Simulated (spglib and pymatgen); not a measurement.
Total pair distribution g(r) of the ideal crystal, all pairs weighted alike, broadened by a Gaussian of σ = 0.08 Å:

(r (Å), g(r)): (2.2, 0.00); (2.3, 0.04); (2.4, 0.30); (2.5, 0.53); (2.6, 0.20); (2.7, 0.02); (2.8, 0.11); (2.9, 1.27); (3.0, 3.70); (3.1, 4.13); (3.2, 3.29); (3.3, 1.56); (3.4, 0.37); (3.5, 0.16); (3.6, 0.83); (3.7, 1.90); (3.8, 1.63); (3.9, 0.77); (4.0, 0.43); (4.1, 0.93); (4.2, 2.16); (4.3, 1.23); (4.4, 0.17); (4.5, 0.01); (4.6, 0.02); (4.7, 0.18); (4.8, 0.52); (4.9, 0.67); (5.0, 0.76); (5.1, 1.18); (5.2, 1.29); (5.3, 1.00); (5.4, 1.46); (5.5, 1.85); (5.6, 1.42); (5.7, 1.14); (5.8, 1.50); (5.9, 1.28); (6.0, 0.61)

**Question.** Which structure gives this pair distribution?
(A) NdSe2, P2₁/c (No. 14), a = 8.5233 Å, b = 4.1982 Å, c = 8.4332 Å, α = γ = 90.00°, β = 90.15°
(B) BeSe, F-43m (No. 216), a = b = c = 5.1679 Å, α = β = γ = 90.00°
(C) PtSe2, P-3m1 (No. 164), a = b = 3.7173 Å, c = 5.8201 Å, α = β = 90.00°, γ = 120.00°
(D) NdSe2, P4/nmm, origin choice 1 (No. 129), a = b = 4.1567 Å, c = 8.5926 Å, α = β = γ = 90.00°

**Answer.** A, NdSe2, P2₁/c (No. 14), a = 8.5233 Å, b = 4.1982 Å, c = 8.4332 Å, α = γ = 90.00°, β = 90.15°

Other candidates: PtSe2, DFT-relaxed, Materials Project mp-1115; NdSe2, DFT-relaxed, Materials Project mp-1018817; BeSe, DFT-relaxed, Materials Project mp-1541.

Structure: Materials Project mp-570707, relaxed with DFT. Worked out with spglib and pymatgen to 0.01 Å.
